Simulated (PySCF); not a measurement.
Gas-phase reaction: 3 CrO2F2 + O3 = 3 CrO3 + 6 F. Level: PBE0/def2-QZVP†; standard pressure 1 bar.

Computed with PySCF and rigid-rotor harmonic-oscillator thermochemistry at 1 bar. S°(298 K) at PBE0/def2-TZVP differs from the NASA 1993 table for CrO3 (+11 J/mol/K); whether the harmonic model or the table's entry is off was not settled. † marks an energy on the PBE0/def2-TZVP geometry and frequencies. Open shells (unrestricted): F (multiplicity 2, electronic degeneracy 6); the rest are closed-shell singlets. Spin-orbit splitting is ignored; it lowers the true energy and changes the entropy of F. The harmonic model lacks anharmonicity and excited electronic states, which grow with temperature; levels with a mode under 35 cm⁻¹ are left out. Strong static correlation: O3, CrO3.

| T (K) | 1000/T (1/K) | log10 K |
|---|---|---|
| 1200 | 0.8333 | -51.88 |
| 1400 | 0.7143 | ? |
| 1600 | 0.6250 | -30.24 |
| 1800 | 0.5556 | -23.03 |
| 2000 | 0.5000 | -17.27 |
| 2500 | 0.4000 | -6.91 |

Problem. Fit log10 K = a + b·(1000/T) to the five rows, get the mean ΔH° and ΔS°, and predict log10 K at 1400 K.

Solution. Means: 1000/T = 0.5828, log10 K = -25.866. Sums of products about the means: Sxy = -10.95513, Sxx = 0.105543, so b = Sxy/Sxx = -103.80 and a = -25.866 − (-103.80)×0.5828 = 34.63.
ΔH° = −R ln 10 × 1000 K × b = −19.145 × (-103.80) = 1987 kJ; ΔS° = R ln 10 × a = 663 J/K. The run's own values go from 1989 kJ and 664 J/K at 1200 K to 1982 kJ and 660 J/K at 2500 K.
Prediction at 1400 K: 34.63 + (-103.80)×0.7143 = -39.51. The computed value is -39.51, 0.00 from the line.
For scale, ΔH°(298 K) is 1983 kJ at this level, 1971 kJ at ωB97M-V/def2-TZVP†, and runs from 1025 to 2636 kJ over the 20 levels computed.
